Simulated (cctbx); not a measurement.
# Occupancies in EuRhBr6

Cell a = 9.8070 Å, b = 9.8070 Å, c = 9.6450 Å, α = 90.00°, β = 90.00°, γ = 120.00°; space group R-3m (no. 166); nominal formula EuRhBr6.

The data are simulated with cctbx, not measured: Ag Kα, λ = 0.56087 Å, to d = 0.65 Å, 95 % of the full sphere, strongest reflection 5000 counts, noise from counting, a 4 % proportional error and a noise floor of 8 counts (s.d.); no absorption.

With every site full:

```text
Rint 0.062, 391 unique reflections to 0.65 A
cycle     R1     wR2    GooF  max shift (A)
   1  0.1771  0.3177   8.996   0.00046
   2  0.0388  0.0905   2.563   0.00001
final R1 0.0389 wR2 0.0905 GooF 2.563  parameters 10  data/parameter 39.1
atom        x        y        z      Ueq    occ   su(xyz)  su(Uiso or U11)
Eu1    0.00000  0.00000  0.50000   0.0046  1.000  0.00000  0.0003
Rh1    0.00000  0.00000  0.00000   0.0245  1.000  0.00000  0.0007
Br1    0.56956  0.78478  0.50657   0.0178  1.000  0.00012  0.0005
difference map: max 2.51 min -7.11 rms 0.54
Q1    0.0000  0.0000  0.5000    3    2.54  0.00 A from Eu1
Q2    0.0978  0.5489  0.7989   18    1.97  0.27 A from Br1
Q3    0.0298  0.0596  0.8060   18    1.17  1.84 A from Br1
Q4    0.0173  0.2513  0.1787   36    1.10  1.09 A from Br1
Q5    0.0000  0.0000  0.2645    6    1.05  2.24 A from Br1
Q6    0.0031  0.5015  0.1839   18    1.05  0.86 A from Br1
```

With the occupancies of the suspect sites free, each still typed as its main element:

```text
Rint 0.062, 391 unique reflections to 0.65 A
cycle     R1     wR2    GooF  max shift (A)
   1  0.1344  0.2690   7.628   0.00011
  15  0.0173  0.0344   0.976   0.00001
final R1 0.0173 wR2 0.0344 GooF 0.975  parameters 11  data/parameter 35.5
atom        x        y        z      Ueq    occ   su(xyz)  su(Uiso or U11)
Eu1    0.00000  0.00000  0.50000   0.0059  1.000  0.00000  0.0001
Rh1    0.00000  0.00000  0.00000   0.0146  0.760  0.00000  0.0003
Br1    0.56955  0.78478  0.50664   0.0190  1.000  0.00004  0.0002
su of occupancy Rh1: 0.005
difference map: max 1.21 min -1.69 rms 0.29
Q1    0.0122  0.5061  0.1855   18    1.28  0.94 A from Br1
Q2    0.0305  0.0610  0.8053   18    1.22  1.83 A from Br1
Q3    0.0978  0.1957  0.3060   18    1.13  1.45 A from Br1
Q4    0.0303  0.0607  0.7255   18    1.13  2.12 A from Br1
Q5    0.0525  0.5262  0.5637   18    1.08  2.29 A from Br1
Q6    0.0573  0.1145  0.2666   18    0.98  1.46 A from Br1
```

**Question.** What is the disorder?

X-rays count electrons. Rh1 refines to 0.760(0.005), or 34.2 electrons; the site truly holds 0.75 Rh, 33.8 electrons, which is 0.750 of Rh. A value under 1 can't tell vacancies from a lighter guest, and one over 1 needs a heavier guest; chemistry or a second radiation must settle which. Occupancy correlates with U and the scale, so the match is approximate.

Freeing them takes R1 from 0.0389 to 0.0173 and GooF from 2.56 to 0.97.

This is a model crystal, built by substitution and not relaxed, with assumed displacement parameters.

What the underlying runs cost (cctbx, EuRhBr6), all on 1 thread of Arm Neoverse N1, shared host:

| run | wall time |
| --- | --- |
| refinement (altered settings) | 0.64 s |
| refinement | 1.3 s |

[Middle refinement cycles are left out of these outputs.]

[Logs are printed without paths, hosts, clocks, repeated set-up lines and the standing remarks that a program may print on its own settings, such as how far it seeks lower states.]
